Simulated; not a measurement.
Trial structure: Be2(CH3)4, start arrangement: three ligands on one centre, atom Be1.

```xyz
18

Be    -0.3853     0.0000    -0.3004
Be    -0.3853     0.0000     1.6196
C      1.2310     0.0000    -0.8886
H      1.9243     0.0000    -0.0476
H      1.3972    -0.8898    -1.4958
H      1.3972     0.8898    -1.4958
C     -1.1934     1.3997    -0.8886
H     -0.7597     1.6958    -1.8438
H     -2.2522     1.1787    -1.0239
H     -1.0813     2.2130    -0.1716
C     -1.1934    -1.3997    -0.8886
H     -0.7597    -1.6958    -1.8438
H     -1.0813    -2.2130    -0.1716
H     -2.2522    -1.1787    -1.0239
C      1.1111     0.0000     2.4796
H      0.9157     0.0000     3.5524
H      1.6836    -0.8929     2.2161
H      1.6836     0.8929     2.2161
```
Charge 0, spin multiplicity 1.

Task: Does this structure survive relaxation with PBE-D3(BJ)/def2-TZVP, restricted as run, and what comes out?

Result: After 23 energy evaluations the energy has fallen by 127.2 kcal/mol and the atoms rearrange to a network that is three-dimensional, 18 bonds (2 Be with 3 neighbours, 2 C with 4 neighbours, 2 C with 5 neighbours). Against the start: No longer counted as bonds: Be1–Be2 (1.92 → 2.00 Å). Newly counted as bonds: Be2–C7 (2.98 → 1.84 Å), Be2–C11 (2.98 → 1.84 Å). The end point (Cs): probably a shallow saddle point (36i cm⁻¹; another run reaches a lower structure with the same bonds).

Final geometry:
```xyz
18

Be     0.2607     0.0000    -0.9787
Be    -0.4197     0.0000     0.8992
C      1.3991     0.0000    -2.2527
H      2.4249     0.0000    -1.8403
H      1.3403    -0.8862    -2.9060
H      1.3403     0.8862    -2.9060
C     -0.4411     1.5004    -0.1722
H     -0.7717     1.7076    -1.2089
H     -1.3340     1.7169     0.4470
H      0.3025     2.2677     0.0777
C     -0.4411    -1.5004    -0.1722
H     -0.7717    -1.7076    -1.2089
H      0.3025    -2.2677     0.0777
H     -1.3340    -1.7169     0.4470
C     -0.4453     0.0000     2.6069
H     -1.4838     0.0000     2.9875
H      0.0361    -0.8865     3.0515
H      0.0361     0.8865     3.0515
```

Bonds are judged by distance (1.2 times the sum of covalent radii, 1.32 for bridging hydrogen, 1.5 where pieces are held stiffly; atoms across a flat four-ring of two O, N, S or halogen bridges, and doubly bridged s-block atoms, are not joined).
